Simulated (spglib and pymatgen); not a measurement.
Space group P2₁/m (No. 11); a = 7.5305 Å, b = 3.7364 Å, c = 9.3559 Å, α = γ = 90.00°, β = 97.49°

```csv
atom,site,symmetry,x,y,z
Li,2e,m,0.4003,0.2500,0.1743
Li,2e,m,0.5748,0.2500,0.5947
Ti,2e,m,0.8347,0.2500,0.0320
Ti,2e,m,0.7339,0.2500,0.3414
Ti,2e,m,0.0519,0.7500,0.2784
O,2e,m,0.2576,0.7500,0.1644
O,2e,m,0.1792,0.7500,0.4499
O,2e,m,0.5075,0.2500,0.3755
O,2e,m,0.6447,0.2500,0.1280
O,2e,m,0.9922,0.2500,0.2423
O,2e,m,0.1966,0.2500,0.6651
O,2e,m,0.0943,0.2500,0.9514
```

Task: Compute the powder pattern for Co Kα radiation (λ = 1.79026 Å).

Result: Simulated powder pattern, Co Kα, λ = 1.79026 Å (kinematic, ideal powder, no thermal factors, no anomalous dispersion; the 30 strongest lines at most, above 1 %, up to 2θ = 90°):

| 2θ (°) | d (Å) | I/Imax (%) | hkl |
|---|---|---|---|
| 13.77 | 7.466 | 100 | (100) |
| 18.81 | 5.478 | 43 | (101) |
| 22.26 | 4.638 | 4.9 | (002) |
| 27.75 | 3.733 | 3.8 | (200) |
| 27.79 | 3.728 | 6.7 | (102) |
| 31.08 | 3.341 | 84 | (110) |
| 32.45 | 3.204 | 11 | (-1 1 1) |
| 33.42 | 3.113 | 12 | (-2 0 2) |
| 33.66 | 3.092 | 23 | (003) |
| 33.71 | 3.087 | 20 | (111) |
| 37.44 | 2.789 | 5.6 | (-1 1 2) |
| 38.23 | 2.734 | 12 | (103) |
| 41.10 | 2.550 | 4.4 | (-2 0 3) |
| 42.31 | 2.480 | 4.2 | (211) |
| 44.14 | 2.382 | 4.6 | (013) |
| 45.21 | 2.329 | 5.5 | (301) |
| 45.34 | 2.323 | 34 | (-3 0 2) |
| 49.52 | 2.137 | 31 | (104) |
| 51.10 | 2.075 | 5.0 | (-3 0 3) |
| 57.26 | 1.868 | 30 | (020) |
| 59.20 | 1.812 | 3.8 | (120) |
| 60.18 | 1.785 | 4.1 | (401) |
| 64.91 | 1.668 | 18 | (214) |
| 66.48 | 1.633 | 23 | (-4 1 2) |
| 68.08 | 1.599 | 5.4 | (023) |
| 73.33 | 1.499 | 8.8 | (-2 0 6) |
| 75.89 | 1.456 | 12 | (-3 2 2) |
| 79.05 | 1.407 | 13 | (124) |
| 86.30 | 1.309 | 3.8 | (-3 1 6) |
| 88.18 | 1.286 | 9.6 | (512) |

The structure is the DFT-relaxed one (GGA, GGA+U or r2SCAN) of Materials Project entry mp-1190132. Analysis: spglib and pymatgen, 0.01 Å.
